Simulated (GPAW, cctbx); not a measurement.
## What do these deviations say about the bonding?

HfBRh3, Pm-3m (no. 221), a = 4.1306 Å, b = 4.1306 Å, c = 4.1306 Å, α = 90.00°, β = 90.00°, γ = 90.00°.

| atom | mult. | x | y | z |
| --- | --- | --- | --- | --- |
| Hf1 | 1 | 0 | 0 | 0 |
| Rh1 | 3 | 0 | 1/2 | 1/2 |
| B1 | 1 | 1/2 | 1/2 | 1/2 |

The structure was built from the perovskite structure type, with a starting volume within about 10 % of a database entry's, and then relaxed; it need not be the stable form.

Absolute values of the static structure factors of the conventional cell from DFT (PBE, GPAW) against free spherical atoms, in electrons:

| hkl | d (Å) | free atoms | crystal |
| --- | --- | --- | --- |
| 010 | 4.131 | 21.93 | 21.66 |
| 011 | 2.921 | 28.11 | 28.18 |
| 111 | 2.385 | 163.91 | 163.22 |
| 020 | 2.065 | 161.17 | 160.72 |
| 021 | 1.847 | 21.65 | 21.71 |
| 121 | 1.686 | 25.35 | 25.57 |
| 022 | 1.460 | 139.18 | 139.14 |
| 122 | 1.377 | 20.27 | 20.34 |
| 030 | 1.377 | 20.27 | 20.49 |
| 031 | 1.306 | 23.32 | 23.27 |

**Question.** Which way does charge move, and which reflections show it best?

Project each element's phase sum on the total phase. |F| rises if density moves to atoms that scatter in phase and falls if it moves to atoms that scatter against it; the rule is for low angles, since changes of shape take over beyond. Where all elements are in phase the terms compete, and the compactness of the donor's and the acceptor's density matters too.

| hkl | Hf in phase | Rh in phase | B in phase | change (e) | (%) |
| --- | --- | --- | --- | --- | --- |
| 010 | +1.0 | -1.0 | -1.0 | -0.27 | -1.2 |
| 011 | +1.0 | -1.0 | +1.0 | +0.06 | +0.2 |
| 111 | +1.0 | +3.0 | -1.0 | -0.70 | -0.4 |
| 020 | +1.0 | +3.0 | +1.0 | -0.45 | -0.3 |
| 021 | +1.0 | -1.0 | -1.0 | +0.06 | +0.3 |
| 121 | +1.0 | -1.0 | +1.0 | +0.22 | +0.9 |
| 022 | +1.0 | +3.0 | +1.0 | -0.04 | 0.0 |
| 122 | +1.0 | -1.0 | -1.0 | +0.07 | +0.4 |

Low-angle reflections that set elements apart and change by more than 0.05 e: 010, 011, 111 and 021. The signs fit a gain of density on B and a loss on Hf and Rh, apart from 021. The best witness is 010, -1.2 %, where B enters with -1.0. The real-space density agrees: Voronoi charges Hf +0.34, Rh +0.03, B -0.41 e. The shortest bond, Rh–B, has Δρ = +0.04 e/Å³ at its midpoint.

Wall times of the underlying runs (HfBRh3), on shared hosts:

| program | run | level | atoms | k-mesh | cutoff | hardware | wall time |
| --- | --- | --- | --- | --- | --- | --- | --- |
| GPAW | relaxation | PBE | 5 | 5×5×5 | 670 eV | 4 MPI ranks of Arm Neoverse V2 | 28 s |
| GPAW | SCF and density | PBE | 5 | 6×6×6 | 550 eV | 4 MPI ranks of Arm Neoverse V2 | 15 s |
| cctbx | structure factors | – | – | – | – | 1 thread of Arm Neoverse V2 | 0.26 s |

Each time is that of one step. Some steps read the files of earlier runs, which need not all be listed here.
